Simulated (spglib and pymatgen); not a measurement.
**Rb2NaNb6(PO8)3: one structure**

Space group C2 (No. 5); a = 10.508 Å, b = 13.559 Å, c = 8.577 Å, α = γ = 90.00°, β = 114.08°

```csv
atom,site,symmetry,x,y,z
Rb,4c,1,0.2415,0.6532,0.2004
Na,2a,2,0.0000,0.9995,0.0000
Nb,4c,1,0.2549,0.4015,0.5365
Nb,4c,1,0.0952,0.4401,0.8513
Nb,4c,1,0.3053,0.1585,0.3447
P,2a,2,0.0000,0.2285,0.0000
P,4c,1,0.3860,0.3854,0.2287
O,4c,1,0.1025,0.1588,0.1388
O,4c,1,0.2629,0.2624,0.4761
O,4c,1,0.2998,0.4396,0.0573
O,4c,1,0.3542,0.4345,0.3712
O,4c,1,0.4192,0.7911,0.0795
O,4c,1,0.1926,0.3781,0.7104
O,4c,1,0.0765,0.4239,0.3471
O,4c,1,0.2389,0.0519,0.4300
O,4c,1,0.3594,0.0697,0.1853
O,2a,2,0.0000,0.4757,0.0000
O,2b,2,0.5000,0.1526,0.5000
O,4c,1,0.3536,0.2741,0.2104
O,4c,1,0.0416,0.9020,0.2616
```

Primitive lattice vectors (Å):
```
 5.2541  -6.7795   0.0000
 5.2541   6.7795   0.0000
-3.4989   0.0000   7.8309
```

### Question
Give the reciprocal lattice vectors (with 2π) and the volume of the Brillouin zone.

### Answer
rows in 1/Å:
```
 0.5979  -0.4634   0.2672
 0.5979   0.4634   0.2672
 0.0000   0.0000   0.8024
```

Zone volume 0.4446 Å⁻³.

### Question
Reduce the Γ-centred 6×6×6 Monkhorst–Pack mesh by symmetry and time reversal: how many points are left?

### Answer
68 of 216.

Coordinates from mp-677731 of the Materials Project (computed, not measured). Worked out with spglib and pymatgen to 0.01 Å.
